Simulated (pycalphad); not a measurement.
All values are pycalphad results on the COST 507 light-alloy database (1999) (1 atm), not direct measurements. The database dates from 1999; later assessments differ in places, in temperatures and in the compounds included. Not assessed as a whole: an extrapolation from subsystems, which can miss ternary compounds.

Problem. How does the equilibrium phase assembly of Al-7.907Fe-3.969Cu (wt.%) change on cooling from 1577 °C to 227 °C?

Solution. 
```json
[
 {"T (°C)": "869.9", "phases above": "liquid", "phases below": "AL13FE4 + liquid"},
 {"T (°C)": "642.0", "phases above": "AL13FE4 + liquid", "phases below": "AL13FE4 + fcc + liquid"},
 {"T (°C)": "557.2", "phases above": "AL13FE4 + fcc + liquid", "phases below": "AL13FE4 + fcc"},
 {"T (°C)": "531.1", "phases above": "AL13FE4 + fcc", "phases below": "AL13FE4 + ALCU_THETA + fcc"}
]
```
Changes were sought between steps of 25 K, so a narrower field can be missed.

Database names, with the compositions (at.%) that they take in these runs: AL13FE4: Al 76 Fe 24; ALCU_THETA: Al 67 Cu 32.
